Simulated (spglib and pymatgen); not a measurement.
Ce3HfSb5 in P6₃/mcm

Space group P6₃/mcm (No. 193); a = b = 9.5441 Å, c = 6.3396 Å, α = β = 90.00°, γ = 120.00°

```tsv
atom	site	symmetry	x	y	z
Ce	6g	m2m	0.3835	0.3835	0.2500
Hf	2b	-3.m	0.0000	0.0000	0.0000
Sb	6g	m2m	0.2589	0.2589	0.7500
Sb	4d	3.2	0.3333	0.6667	0.0000
```

Task: Expand the sites to the full conventional cell.

Result: 18 atoms, in fractional coordinates:

| atom | x | y | z |
|---|---|---|---|
| Ce | 0.0000 | 0.3835 | 0.7500 |
| Ce | 0.0000 | 0.6165 | 0.2500 |
| Ce | 0.3835 | 0.0000 | 0.7500 |
| Ce | 0.3835 | 0.3835 | 0.2500 |
| Ce | 0.6165 | 0.0000 | 0.2500 |
| Ce | 0.6165 | 0.6165 | 0.7500 |
| Hf | 0.0000 | 0.0000 | 0.0000 |
| Hf | 0.0000 | 0.0000 | 0.5000 |
| Sb | 0.0000 | 0.2589 | 0.2500 |
| Sb | 0.0000 | 0.7411 | 0.7500 |
| Sb | 0.2589 | 0.0000 | 0.2500 |
| Sb | 0.2589 | 0.2589 | 0.7500 |
| Sb | 0.7411 | 0.0000 | 0.7500 |
| Sb | 0.7411 | 0.7411 | 0.2500 |
| Sb | 0.3333 | 0.6667 | 0.0000 |
| Sb | 0.3333 | 0.6667 | 0.5000 |
| Sb | 0.6667 | 0.3333 | 0.0000 |
| Sb | 0.6667 | 0.3333 | 0.5000 |

The structure is the DFT-relaxed one (GGA, GGA+U or r2SCAN) of Materials Project entry mp-1213881. (spglib and pymatgen; tolerance 0.01 Å.)
